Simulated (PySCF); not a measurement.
Gas-phase reaction: 3 GaH3 + 4 N ⇌ 3 GaNH2 + NH3

Method: PySCF energies (xtb for GFN2) plus ideal-gas RRHO corrections (1 bar). † marks an energy on the PBE0/def2-TZVP geometry and frequencies; other levels use their own. MP2 and CCSD(T) freeze the core. 6-31G* has spherical d functions here. Open shells (unrestricted): N (multiplicity 4); the rest are closed-shell singlets. GFN2 has no spin-polarisation term. B3LYP is the form with VWN-RPA correlation. Ga: all electrons, no relativistic terms. GaH3, GaNH2: computed as isolated molecules; such fragments, hydroxides, amides, oligomers or adducts are transient or little studied in the gas. MP2 isn't extrapolated to the basis-set limit; its ΔH°(298 K) is -1841.7 kJ in def2-SVP and -2026.6 kJ in def2-TZVPP. CCSD(T) isn't extrapolated to the basis-set limit; its ΔH°(298 K) is -1768.8 kJ in def2-SVP and -1918.2 kJ in def2-TZVPP. The harmonic model lacks anharmonicity and excited electronic states, which grow with temperature; levels with a mode under 35 cm⁻¹ are left out.

```tsv
level	ΔE electronic, kJ	ΔH°(298 K), kJ	ΔS°(298 K), J/K	ΔG°(1000 K), kJ
B3LYP/6-31G*	-2123	-2006	-320	-1669
B3LYP/def2-TZVP†	-2212	-2097	-322	-1759
CCSD(T)/def2-TZVPP†	-2033	-1918	-322	-1580
GFN2-xTB	-3686	-3560	-325	-3214
MP2/def2-SVP†	-1957	-1842	-322	-1504
PBE/def2-SVP	-2325	-2215	-321	-1878
PBE0/def2-SVP†	-2153	-2038	-322	-1700
ωB97M-V/def2-TZVP†	-2189	-2074	-322	-1736
```
ΔH° is lowest at GFN2-xTB and highest at MP2/def2-SVP†. No reference value is set beside these.
